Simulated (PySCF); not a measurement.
Gas-phase reaction: 2 AlHCl₂ + 2 H₂ → Al₂H₆ + 2 Cl₂

Energies from PySCF, thermal terms from the rigid-rotor harmonic-oscillator model, ideal gas at 1 bar. † marks an energy on the PBE0/def2-TZVP geometry and frequencies; other levels use their own. CCSD(T) freezes the core. 6-31G* has spherical d functions here. All species are closed-shell singlets. AlHCl₂, Al₂H₆: computed as isolated molecules; such fragments, hydroxides, amides, oligomers or adducts are transient or little studied in the gas. CCSD(T) isn't extrapolated to the basis-set limit; its ΔH°(298 K) is 853.9 kJ in def2-SVP and 832.8 kJ in def2-TZVPP. The harmonic model lacks anharmonicity and excited electronic states, which grow with temperature; levels with a mode under 35 cm⁻¹ are left out.

ΔH° and ΔS° at 298 K: CCSD(T)/def2-TZVPP† 833 kJ, -117 J/K; HF/6-31G* 907 kJ, -117 J/K; HF/def2-TZVP† 875 kJ, -117 J/K.

Question: With the heat capacities included, give log10 K (1 bar) at 500, 600, 800, 1800, 2500 K from CCSD(T)/def2-TZVPP†, HF/6-31G*, HF/def2-TZVP†.

Answer: 
| T (K) | CCSD(T)/def2-TZVPP† | HF/6-31G* | HF/def2-TZVP† |
|---|---|---|---|
| 500 | -93.3 | -101.0 | -97.7 |
| 600 | -78.9 | -85.3 | -82.6 |
| 800 | -60.8 | -65.7 | -63.6 |
| 1800 | -30.6 | -32.8 | -31.9 |
| 2500 | -23.7 | -25.3 | -24.6 |
